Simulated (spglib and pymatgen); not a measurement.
**Cs2NaCeCl6: a form to analyse**

An unreduced description of a crystal follows.

```xyz
10
Lattice="-5.3842 -3.5676 11.9793 -11.1804 -3.9373 6.6871 1.6293 -1.6838 -7.5000" Properties=species:S:1:pos:R:3 pbc="T T T"
Ce    -6.1888    -4.6500     7.4092
Cl   -11.4796    -6.2285     4.5366
Cl   -12.3020    -5.3786     8.3223
Cl    -6.6943    -3.4412     4.9895
Cl    -5.8719    -4.2911     1.2038
Cl    -8.5539    -6.0419     7.2078
Cl   -15.0042    -7.1954    14.2975
Cs   -14.1668    -8.0239    10.5494
Cs    -9.3913    -5.2134    10.9559
Na   -12.5937    -5.7768    14.5027
```

Q: Determine the space group and list the independent atoms.

A: Cubic, point group m-3m, Pearson symbol cF40; the primitive cell holds 10 atoms. Sites, in one of the equivalent choices of origin:

Space group Fm-3m (No. 225); a = 11.112 Å, b = 11.112 Å, c = 11.112 Å, α = 90.00°, β = 90.00°, γ = 90.00°

```json
[
 {"atom": "Cs", "site": "8c", "symmetry": "-43m", "x": "0.2500", "y": "0.2500", "z": "0.2500"},
 {"atom": "Na", "site": "4b", "symmetry": "m-3m", "x": "0.5000", "y": "0.5000", "z": "0.5000"},
 {"atom": "Ce", "site": "4a", "symmetry": "m-3m", "x": "0.0000", "y": "0.0000", "z": "0.0000"},
 {"atom": "Cl", "site": "24e", "symmetry": "4m.m", "x": "0.0000", "y": "0.0000", "z": "0.2476"}
]
```

Structure: Materials Project mp-1079458, relaxed with DFT. By spglib and pymatgen, symprec 0.01 Å.
